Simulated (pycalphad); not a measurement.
All values are pycalphad results on the COST 507 light-alloy database (1999) (1 atm), not direct measurements. These are 1990s assessments: newer ones move some temperatures and phases. Kinetics are ignored, which matters at the lower temperatures.

Molar enthalpy of Mg-0.66Al-26.2Cu (at.%) in equilibrium (SER reference):

```tsv
T (°C)	H (kJ/mol)	phases
777	24.77	LIQUID
727	23.12	LIQUID
677	21.48	LIQUID
627	19.85	LIQUID
577	18.26	LIQUID
552	17.49	LIQUID
527	12.67	LIQUID + CUMG2 + LAVES_C15
477	4.63	CUMG2 + HCP_A3 + LAVES_C15
452	3.89	CUMG2 + HCP_A3 + LAVES_C15
427	3.17	CUMG2 + HCP_A3 + LAVES_C15
377	1.74	CUMG2 + HCP_A3 + LAVES_C15
327	0.33	CUMG2 + HCP_A3 + LAVES_C15
277	-1.05	CUMG2 + HCP_A3 + LAVES_C15
227	-2.40	CUMG2 + HCP_A3 + LAVES_C15
177	-3.74	CUMG2 + HCP_A3 + LAVES_C15
127	-5.05	CUMG2 + HCP_A3 + LAVES_C15
77	-6.33	CUMG2 + HCP_A3 + LAVES_C15
```

Cooling from 552 °C to 477 °C, across the freezing range, releases 12.9 kJ/mol, or 372 J/g. The slope is 31 J/(mol K) in the liquid and 29 J/(mol K) just below the solidus, where it includes any heat of precipitation. Liquidus 549 °C, solidus 481 °C. Changes were sought between steps of 25 K, so a narrower field can be missed.

Database names, with the compositions (at.%) that they take in these runs: CUMG2: Mg 67 Cu 33; LAVES_C15: Cu 45-50 Mg 33 Al 17-22. HCP_A3 is hcp.
